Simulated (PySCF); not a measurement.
CH4Cl2FNSi, SMILES N[Si](Cl)(Cl)CF.

Coordinates come from a B3LYP-D3(BJ)/def2-SVP optimisation. This is a generated structure with no PubChem entry under its InChIKey; it may be hypothetical. One conformer was computed; it need not be the lowest.

Level of theory: PySCF with CAM-B3LYP/def2-TZVP.

total energy: -1405.23070 hartree
highest occupied level: -9.66 eV
lowest empty level: 1.23 eV
orbital gap: 10.90 eV
dipole moment: 2.23 D
quadrupole, principal values (traceless, Buckingham form, about the centre of nuclear charge): -13.72, 3.07, 10.65 D·Å
mean static polarisability: 65.6 bohr³ (9.71 Å³)
polarisability, principal values: 60.4, 65.6, 70.6 bohr³
